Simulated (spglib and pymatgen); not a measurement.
**AlH₆IO₄ structure problem**

```cif
data_H24Al4I4O16
_chemical_formula_sum 'Al4 H24 I4 O16'
_space_group_name_H-M_alt 'C2/c'
_space_group_IT_number 15
_space_group_name_Hall '-C 2yc'
_cell_length_a 9.61453
_cell_length_b 14.05479
_cell_length_c 5.27005
_cell_angle_alpha 90.000
_cell_angle_beta 123.241
_cell_angle_gamma 90.000
loop_
_atom_site_label
_atom_site_type_symbol
_atom_site_symmetry_multiplicity
_atom_site_Wyckoff_symbol
_atom_site_fract_x
_atom_site_fract_y
_atom_site_fract_z
_atom_site_occupancy
Al1 Al 4 e 0.00000 0.04689 0.75000 1
H1 H 8 f 0.22585 0.07148 0.31810 1
H2 H 8 f 0.25685 0.36106 0.22162 1
H3 H 8 f 0.09390 0.21150 0.64850 1
I1 I 4 e 0.00000 0.34190 0.25000 1
O1 O 8 f 0.12603 0.03592 0.17126 1
O2 O 8 f 0.35715 0.34543 0.22079 1
```

### Question
List the strongest reflections for Cu Kα radiation (λ = 1.54184 Å).

### Answer
Simulated powder pattern, Cu Kα, λ = 1.54184 Å (kinematic, ideal powder, no thermal factors, no anomalous dispersion; the 30 strongest lines at most, above 1 %, up to 2θ = 90°):

| 2θ (°) | d (Å) | I/Imax (%) | hkl |
|---|---|---|---|
| 17.98 | 4.935 | 27 | (-1 1 1) |
| 21.96 | 4.048 | 56 | (130) |
| 22.11 | 4.021 | 28 | (200) |
| 23.83 | 3.734 | 100 | (021)+(-2 2 1) |
| 25.35 | 3.514 | 6.7 | (040) |
| 28.64 | 3.117 | 32 | (-3 1 1)+(111) |
| 32.59 | 2.748 | 18 | (041)+(-2 4 1) |
| 34.02 | 2.635 | 7.1 | (-2 0 2) |
| 34.05 | 2.633 | 6.9 | (310) |
| 36.22 | 2.480 | 10 | (-1 5 1) |
| 36.45 | 2.465 | 7.4 | (-3 1 2)+(-1 1 2) |
| 38.43 | 2.342 | 7.5 | (060) |
| 38.70 | 2.327 | 15 | (330) |
| 39.85 | 2.262 | 16 | (-4 2 1)+(221) |
| 40.86 | 2.208 | 18 | (-3 3 2)+(-1 3 2) |
| 40.95 | 2.204 | 15 | (002)+(-4 0 2) |
| 42.84 | 2.111 | 26 | (-3 5 1)+(151) |
| 44.78 | 2.024 | 5.2 | (260) |
| 48.92 | 1.862 | 8.6 | (311)+(-5 1 1) |
| 52.47 | 1.744 | 14 | (-5 3 2)+(132) |
| 55.08 | 1.667 | 7.8 | (-2 2 3)+(-4 2 3) |
| 56.38 | 1.632 | 10 | (-2 8 1)+(081) |
| 57.41 | 1.605 | 5.6 | (062)+(-4 6 2) |
| 57.68 | 1.598 | 6.0 | (-6 0 2)+(202) |
| 59.16 | 1.562 | 11 | (351)+(-5 5 1) |
| 61.73 | 1.503 | 5.4 | (-6 2 1)+(421) |
| 62.33 | 1.490 | 5.4 | (-3 5 3) |
| 64.83 | 1.438 | 5.3 | (023)+(-6 2 3) |
| 66.99 | 1.397 | 5.3 | (-5 5 3)+(-1 5 3) |
| 71.63 | 1.317 | 5.0 | (332)+(-7 3 2) |

Coordinates from mp-1191939 of the Materials Project (computed, not measured). Analysis: spglib and pymatgen, 0.01 Å.
